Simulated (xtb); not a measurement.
C₃H₁₂BN, triplet, at the geometry of the source list (a higher spin typed on purpose: for a closed-shell molecule this is an excited state); GFN0-xTB in xtb 6.7.1.

xtb was given this input:
```
$ xtb coord --gfn 0 --uhf 2 --json

# file coord
$coord
      1.3936730169       1.9562444842       1.8608133149  b
      3.5989834043       1.7461069392       1.4592465134  h
      0.6120822918       3.9992273975       1.3275326025  h
      0.8369597006       1.3407606854       3.9536849979  h
      0.5361153016       0.5990431815      -2.6652697262  c
     -0.0377945225      -0.0531013041      -0.0506446601  n
     -2.7605119229       0.0771008259       0.3522449496  c
      0.8473531943      -2.6091448603       0.4743212573  c
     -0.3724650192      -0.7173400369      -3.9810860267  h
      2.5717282830       0.5504772201      -2.9508073436  h
     -0.1192417185       2.5088004031      -3.0528525543  h
     -3.1858892735      -0.4034565276       2.3054658720  h
     -3.7660351938      -1.2234086931      -0.9076354577  h
     -3.4111446276       1.9970625685       0.0090706854  h
     -0.0871163743      -3.9909126026      -0.7532448333  h
      2.8797536413      -2.7023083582       0.1793350092  h
      0.4635498184      -3.0751513226       2.4398253995  h
$end
```

What the program printed (banner, timings and long lists left out):

```
   ID    Z sym.   atoms
    1    5 b      1
    2    1 h      2-4, 9-17
    3    6 c      5, 7, 8
    4    7 n      6

           -------------------------------------------------
          |                Calculation Setup                |
           -------------------------------------------------

           -------------------------------------------------
          |                 G F N 0 - x T B                 |
           -------------------------------------------------

          ...................................................
          :                      SETUP                      :
          :.................................................:
          :  # basis functions                  44          :
          :  # atomic orbitals                  44          :
          :  # shells                           34          :
          :  # electrons                        32          :
          :  electronic temp.          300.0000000     K    :
          :  accuracy                    1.0000000          :
          :  -> integral cutoff          0.2500000E+02      :
          :  -> integral neglect         0.1000000E-07      :
          ...................................................

         :::::::::::::::::::::::::::::::::::::::::::::::::::::
         ::                     SUMMARY                     ::
         :::::::::::::::::::::::::::::::::::::::::::::::::::::
         :: total energy             -17.075669604187 Eh    ::
         :: gradient norm              0.060236681629 Eh/a0 ::
         :: HOMO-LUMO gap              0.000090257855 eV    ::
         ::.................................................::
         :: H0 energy                -17.233961604384 Eh    ::
         :: repulsion energy           0.241442496347 Eh    ::
         :: electrostat energy        -0.029477094596 Eh    ::
         :: -> Gsolv                   0.000000000000 Eh    ::
         ::    -> Gsasa                0.000000000000 Eh    ::
         ::    -> Gshift               0.000000000000 Eh    ::
         :: dispersion energy         -0.004911410968 Eh    ::
         :: short-range corr.         -0.048761990586 Eh    ::
         :: add. restraining           0.000000000000 Eh    ::
         :: total charge               0.000000000000 e     ::
         :::::::::::::::::::::::::::::::::::::::::::::::::::::

           -------------------------------------------------
          |                Property Printout                |
           -------------------------------------------------

    * Orbital Energies and Occupations

         #    Occupation            Energy/Eh            Energy/eV
      -------------------------------------------------------------
         1        2.0000           -0.7234761             -19.6868
       ...           ...                  ...                  ...
         5        2.0000           -0.5728183             -15.5872
         6        2.0000           -0.5575637             -15.1721
         7        2.0000           -0.5575603             -15.1720
         8        2.0000           -0.5359473             -14.5839
         9        2.0000           -0.5237968             -14.2532
        10        2.0000           -0.5237938             -14.2532
        11        2.0000           -0.5080077             -13.8236
        12        2.0000           -0.4979944             -13.5511
        13        2.0000           -0.4979822             -13.5508
        14        1.9998           -0.4739143             -12.8959
        15        1.9998           -0.4739073             -12.8957
        16        1.0003           -0.4578539             -12.4588
        17        0.5004           -0.1503060              -4.0900 (HOMO)
        18        0.4996           -0.1503027              -4.0899 (LUMO)
        19        0.0000           -0.1375200              -3.7421
        20                         -0.1228983              -3.3442
        21                         -0.1176648              -3.2018
        22                         -0.1176640              -3.2018
        23                         -0.1069978              -2.9116
        24                         -0.0766685              -2.0863
        25                         -0.0766654              -2.0862
        26                         -0.0600834              -1.6350
        27                         -0.0600797              -1.6349
        28                         -0.0529897              -1.4419
       ...                                ...                  ...
        44                          0.4288366              11.6692
      -------------------------------------------------------------
                  HL-Gap            0.0000033 Eh            0.0001 eV
             Fermi-level            0.0000000 Eh            0.0000 eV

     #   Z          covCN         q      C6AA      α(0)
     1   5 b        3.608    -0.198    41.057    10.322
     2   1 h        0.931     0.086     1.918     2.165
     3   1 h        0.931     0.086     1.918     2.165
     4   1 h        0.931     0.086     1.918     2.165
     5   6 c        3.726    -0.088    24.910     7.210
     6   7 n        3.527    -0.353    27.173     7.805
     7   6 c        3.726    -0.088    24.911     7.211
     8   6 c        3.726    -0.088    24.912     7.211
     9   1 h        0.924     0.058     2.217     2.328
    10   1 h        0.925     0.063     2.159     2.298
    11   1 h        0.925     0.063     2.160     2.298
    12   1 h        0.925     0.063     2.159     2.298
    13   1 h        0.924     0.058     2.217     2.328
    14   1 h        0.925     0.064     2.158     2.297
    15   1 h        0.924     0.059     2.217     2.328
    16   1 h        0.925     0.063     2.159     2.298
    17   1 h        0.925     0.064     2.158     2.297

 Mol. C6AA /au·bohr⁶  :       1933.397204
 Mol. C8AA /au·bohr⁸  :      42347.413094
 Mol. α(0) /au        :         67.025970

Wiberg/Mayer (AO) data.
largest (>0.10) Wiberg bond orders for each atom

 ---------------------------------------------------------------------------
     #   Z sym  total        # sym  WBO       # sym  WBO       # sym  WBO
 ---------------------------------------------------------------------------
     1   5 b    3.035 --     2 h    0.859     4 h    0.859     3 h    0.859
                             6 n    0.382
     2   1 h    0.863 --     1 b    0.859
     3   1 h    0.863 --     1 b    0.859
     4   1 h    0.863 --     1 b    0.859
     5   6 c    3.899 --     6 n    0.983    11 h    0.963    10 h    0.962
                             9 h    0.915
     6   7 n    3.456 --     5 c    0.983     7 c    0.983     8 c    0.983
                             1 b    0.382
     7   6 c    3.899 --     6 n    0.983    12 h    0.963    14 h    0.962
                            13 h    0.915
     8   6 c    3.899 --     6 n    0.983    16 h    0.963    17 h    0.962
                            15 h    0.915
     9   1 h    1.033 --     5 c    0.915
    10   1 h    1.057 --     5 c    0.962
    11   1 h    1.056 --     5 c    0.963
    12   1 h    1.056 --     7 c    0.963
    13   1 h    1.033 --     7 c    0.915
    14   1 h    1.057 --     7 c    0.962
    15   1 h    1.033 --     8 c    0.915
    16   1 h    1.056 --     8 c    0.963
    17   1 h    1.056 --     8 c    0.962
 ---------------------------------------------------------------------------

Topologies differ in total number of bonds
Writing topology from bond orders to xtbtopo.mol

 dipole moment from electron density (au)
     X       Y       Z
  -0.7091  -0.9976  -0.9490  total (Debye):    3.936

           -------------------------------------------------
          | TOTAL ENERGY              -17.075669604187 Eh   |
          | GRADIENT NORM               0.060236681629 Eh/α |
          | HOMO-LUMO GAP               0.000090257855 eV   |
           -------------------------------------------------

normal termination of xtb
```
